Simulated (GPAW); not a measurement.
# Al2SeTe monolayer: work function by functional and basis, part 2 of 2

How far do functional and basis move the work function of Al2SeTe monolayer? Where a layer proves gapped, the work function hangs on where the smearing puts the Fermi level, and the band edges take its place.

GPAW 26.7.0; GPAW, PAW setups; layer in a repeated cell with vacuum, relaxation of atoms and in-plane cell (the session's first sound run).

So far, upper work function (eV): step 3 (plane waves, PBE) 4.66; step 5 (GPAW, PAW setups) 4.83; step 6 (LDA) 4.93; step 7 (revPBE) 4.55; step 8 (RPBE) 4.55.

## Step 9: Real-space grid: mode = "fd"

Level of this step: GPAW, PAW setups; slab in vacuum (GPAW).

A real-space grid is a second complete basis, so it checks the plane-wave result.

Input file run.py:

```python
import json
import numpy as np
from ase import Atoms
from gpaw import GPAW

slab = Atoms(
    ['Te', 'Al', 'Al', 'Se'],
    positions=[
        [-0.00000, 2.28042, 8.00000],
        [0.00000, -0.00000, 9.35798],
        [0.00000, -0.00000, 11.93686],
        [-0.00000, 2.28042, 13.02598]],
    cell=[[3.9498, -0.0, 0.0], [-1.9749, 3.42063, 0.0], [0.0, 0.0, 21.026]],
    pbc=[True, True, False])

slab.calc = GPAW(mode='fd', h=0.18, xc='PBE', kpts={'size': (9, 9, 1), 'gamma': True},
                 occupations={'name': 'fermi-dirac', 'width': 0.05}, nbands='200%',
                 convergence={'density': 1e-05}, maxiter=200,
                 poissonsolver={'dipolelayer': 'xy'},
                 symmetry={'tolerance': 1e-3}, txt='slab.txt')
result = {}
energy = slab.get_potential_energy()
fermi = slab.calc.get_fermi_level()
v = slab.calc.get_electrostatic_potential().mean((0, 1)) - fermi
n = slab.calc.get_pseudo_density().mean((0, 1))
L = slab.cell[2, 2]
z = np.arange(len(v)) * L / len(v)
low, high = slab.positions[:, 2].min(), slab.positions[:, 2].max()
below, above = np.interp([low - 5.8, high + 5.8], z, v)
slopes = [np.interp(x, z, np.gradient(v, z)) for x in (low - 5.8, high + 5.8)]
eps = np.array([[slab.calc.get_eigenvalues(k, s) for k in range(len(slab.calc.get_ibz_k_points()))]
                for s in range(slab.calc.get_number_of_spins())]) - fermi
top, bottom = eps[eps < 0].max(), eps[eps > 0].min()
dipole = slab.get_dipole_moment()[2]
print(f'energy {energy:.4f} eV, Fermi level {fermi:.4f} eV, dipole {dipole:.5f} e A')
print(f'potential 5.8 A off the faces, from the Fermi level: lower {below:.4f} eV, upper {above:.4f} eV')
print(f'slope of the potential there: lower {slopes[0]:.5f}, upper {slopes[1]:.5f} eV/A')
print(f'nearest levels on the mesh: {top:.4f} and {bottom:.4f} eV')
print('magnetic moment', round(slab.get_magnetic_moment(), 3))
result.update(energy=energy, fermi=fermi, dipole=dipole, below=below, above=above, slopes=slopes, edges=[top, bottom],
              z=z.tolist(), v=v.tolist(), n=n.tolist(), positions=slab.positions.tolist(),
              forces=slab.get_forces(apply_constraint=False).tolist(), moments=slab.get_magnetic_moments().tolist())
json.dump(result, open('result.json', 'w'))
```

Launch:

```
$ OMP_NUM_THREADS=1 OPENBLAS_NUM_THREADS=1 python run.py
```

The program printed:

```text
energy -16.2009 eV, Fermi level -4.5728 eV, dipole -0.01311 e A
potential 5.8 A off the faces, from the Fermi level: lower 4.4850 eV, upper 4.6606 eV
slope of the potential there: lower -0.00002, upper 0.00001 eV/A
nearest levels on the mesh: -0.8379 and 0.8859 eV
magnetic moment 0.0
```

It took 66 s on 1 thread of Intel Xeon 6975P-C (Granite Rapids), shared host; peak memory 0.45 GiB.

This step gave:

```yaml
dipole_along_the_normal: -0.01311 e·Å
levels_nearest_the_fermi_level_on_the_mesh: -0.8379, 0.8859 eV from the Fermi level
upper_work_function: 4.661 eV
lower_work_function: 4.485 eV
upper_ionisation_energy: 5.499 eV
```

Electrostatic potential energy of an electron (without an applied field's), less the Fermi level, planar mean against z:

```tsv
z (Å)	electrostatic potential energy of an electron (without an applied field's), less the Fermi level, planar mean (eV)
0.0	4.57
0.5	4.49
1.0	4.49
1.5	4.49
2.0	4.49
2.5	4.49
3.0	4.48
3.5	4.48
4.0	4.48
4.5	4.48
5.0	4.47
5.5	4.44
6.0	4.28
6.5	3.67
7.0	1.26
7.5	-6.76
8.0	-16.4
8.5	-9.37
9.0	-6.72
9.5	-6.97
10.0	-1.12
10.5	2.03
11.0	1.16
11.5	-3.73
12.0	-8.43
12.5	-8.76
13.0	-15.0
13.5	-4.52
14.0	2.34
14.5	4.13
15.0	4.54
15.5	4.63
16.0	4.65
16.5	4.66
17.0	4.66
17.5	4.66
18.0	4.66
18.5	4.66
19.0	4.66
19.5	4.66
20.0	4.66
20.5	4.66
```

The highest filled level lies 0.838 eV under the Fermi level, so the ionisation energy from the upper face is 4.661 + 0.838 = 5.499 eV, against 5.498 eV in the base run.

## Step 10: Atomic orbitals: mode = "lcao"

Atom-centred orbitals end a few angstrom from the surface, which tests how much the density's tail matters.

run.py, as its differences from that of step 9:

```diff
@@ -15,4 +15,4 @@
 
-slab.calc = GPAW(mode='fd', h=0.18, xc='PBE', kpts={'size': (9, 9, 1), 'gamma': True},
-                 occupations={'name': 'fermi-dirac', 'width': 0.05}, nbands='200%',
+slab.calc = GPAW(mode='lcao', basis='dzp', h=0.18, xc='PBE', kpts={'size': (9, 9, 1), 'gamma': True},
+                 occupations={'name': 'fermi-dirac', 'width': 0.05}, nbands='120%',
                  convergence={'density': 1e-05}, maxiter=200,
```

The program printed:

```text
energy -15.6002 eV, Fermi level -4.3364 eV, dipole -0.01842 e A
potential 5.8 A off the faces, from the Fermi level: lower 4.2130 eV, upper 4.4597 eV
slope of the potential there: lower 0.00000, upper 0.00000 eV/A
nearest levels on the mesh: -0.8959 and 0.9223 eV
magnetic moment 0.0
```

Elapsed: 68 s, on 1 thread; peak memory 0.31 GiB.

Numbers from this step:

```
dipole along the normal                    : -0.01842 e·Å
levels nearest the Fermi level on the mesh : -0.8959, 0.9223 eV from the Fermi level
upper work function                        : 4.460 eV
lower work function                        : 4.213 eV
upper ionisation energy                    : 5.356 eV
```

The electrostatic potential energy of an electron (without an applied field's), less the Fermi level, planar mean by z:

```tsv
z (Å)	electrostatic potential energy of an electron (without an applied field's), less the Fermi level, planar mean (eV)
0.0	4.34
0.5	4.21
1.0	4.21
1.5	4.21
2.0	4.21
2.5	4.21
3.0	4.21
3.5	4.21
4.0	4.21
4.5	4.21
5.0	4.21
5.5	4.20
6.0	4.11
6.5	3.58
7.0	1.21
7.5	-6.83
8.0	-16.6
8.5	-9.55
9.0	-6.89
9.5	-7.05
10.0	-1.12
10.5	2.06
11.0	1.19
11.5	-3.74
12.0	-8.53
12.5	-8.92
13.0	-15.2
13.5	-4.57
14.0	2.32
14.5	4.06
15.0	4.41
15.5	4.46
16.0	4.46
16.5	4.46
17.0	4.46
17.5	4.46
18.0	4.46
18.5	4.46
19.0	4.46
19.5	4.46
20.0	4.46
20.5	4.46
```

The highest filled level lies 0.896 eV under the Fermi level, so the ionisation energy from the upper face is 4.460 + 0.896 = 5.356 eV, against 5.498 eV in the base run.

## Step 11: The ladder

Times are for 1 thread of Intel Xeon 6975P-C (Granite Rapids), shared host. The runs compared:

```tsv
no.	run	upper ionisation energy (eV)	time	memory (GiB)
1	pw	5.498	15 s	0.21
2	vdW DF2	5.850	38 s	0.42
3	optPBE vdW	5.716	36 s	0.41
4	LDA	5.730	14 s	0.2
5	revPBE	5.415	14 s	0.21
6	RPBE	5.421	16 s	0.21
7	fd	5.499	66 s	0.45
8	lcao	5.356	68 s	0.31
```

## Step 12: Side by side

Results and costs are gathered.

This step: comparison of work functions, dipole and cost (GPAW 26.7.0).

Ladder, by row:

```tsv
step	code	work function, upper (eV)	work function, lower (eV)	dipole (e Å)	wall time (s)	peak memory (GiB)	threads
pw	GPAW	4.659	4.482	-0.01346	15.48	0.21	1
vdW-DF2	GPAW	4.967	4.778	-0.01432	38.11	0.42	1
optPBE-vdW	GPAW	4.834	4.66	-0.01323	35.64	0.41	1
LDA	GPAW	4.929	4.766	-0.01244	13.75	0.2	1
revPBE	GPAW	4.551	4.373	-0.01352	14.33	0.21	1
RPBE	GPAW	4.549	4.367	-0.01386	16.21	0.21	1
fd	GPAW	4.661	4.485	-0.01311	65.82	0.45	1
lcao	GPAW	4.46	4.213	-0.01842	67.63	0.31	1
```

## Step 13: A changed run

One more run, with changed settings.

This step: GPAW, PAW setups; slab in vacuum (GPAW 26.7.0).

run.py, as its differences from that of step 10:

```diff
@@ -3,3 +3,3 @@
 from ase import Atoms
-from gpaw import GPAW
+from gpaw import GPAW, PW
 
@@ -15,5 +15,5 @@
 
-slab.calc = GPAW(mode='lcao', basis='dzp', h=0.18, xc='PBE', kpts={'size': (9, 9, 1), 'gamma': True},
-                 occupations={'name': 'fermi-dirac', 'width': 0.05}, nbands='120%',
-                 convergence={'density': 1e-05}, maxiter=200,
+slab.calc = GPAW(mode=PW(400), xc='PBE', kpts={'size': (1, 1, 1), 'gamma': True},
+                 occupations={'name': 'fermi-dirac', 'width': 0.05}, nbands='200%',
+                 convergence={'density': 1e-05}, maxiter=50,
                  poissonsolver={'dipolelayer': 'xy'},
```

The program printed:

```text
energy -3.5185 eV, Fermi level -1.0248 eV, dipole -0.03184 e A
potential 5.8 A off the faces, from the Fermi level: lower 4.8466 eV, upper 5.2700 eV
slope of the potential there: lower -0.00003, upper 0.00000 eV/A
nearest levels on the mesh: -1.0953 and 1.0534 eV
magnetic moment 0.0
```

Wall time 5.1 s (1 thread); peak memory 0.18 GiB.

The run finished. A setting was moved off its sound value on purpose, so it serves as a test and not as the result.

The fault put into the input: one k-point (kpts = [1, 1]).

The two runs compared:

```tsv
quantity	this run	sound run	difference
dipole along the normal (e·Å)	-0.031845	-0.013460	-0.0184
upper work function (eV)	5.2700	4.6592	0.611
lower work function (eV)	4.8466	4.4820	0.365
upper ionisation energy (eV)	6.3653	5.4982	0.867
```

One result that differs is the upper ionisation energy, 6.37 eV against 5.50 eV.

## Step 14: Summary of results

```
work function, upper and lower face (Fermi level placed in the gap by the smearing) : 4.659 and 4.482 eV
ionisation energy from the upper face (highest filled level on the mesh)            : 5.50 eV
electron affinity from the upper face (lowest empty Kohn-Sham level on the mesh)    : 3.77 eV
dipole along the normal                                                             : -0.0135 e Å
```

What this shows: With plane waves and PBE the ionisation energy from the upper face is 5.50 eV and the Kohn-Sham electron affinity 3.77 eV. The two faces differ by 0.18 eV, the step that the slab's dipole makes (e p/(ε0 A) gives 0.18 eV), so the dipole layer is needed. The levels nearest the Fermi level on the mesh lie 1.72 eV apart, so the slab is gapped there: the smearing puts the Fermi level inside the gap, and from either face the ionisation energy is the work function plus 0.84 eV. Both are Kohn-Sham levels on the mesh, and semilocal gaps are too small, so the affinity tends to come out too large and the ionisation energy too small. Work functions of a gapped slab move with the place of the Fermi level in the gap; over the runs without a planted fault the highest filled level on the mesh lies 5.36 (lcao) to 5.85 eV (vdW-DF2) under the upper vacuum level. With elements this heavy, spin-orbit coupling can move band edges by tenths of an eV. The relaxation of atoms and cell ran in a fully periodic cell without the dipole layer, so the atoms of this polar layer felt a small spurious field. The layer's cell and atoms come from the relaxation; spin-orbit coupling and temperature are left out.

[Logs are printed without paths, hosts, clocks, repeated set-up lines and the standing remarks that a program may print on its own settings, such as how far it seeks lower states.]

[Hosts, paths, dates, database ids (printed as entryN), source tags and the programs' standing remarks are cut or masked in the printed files.]
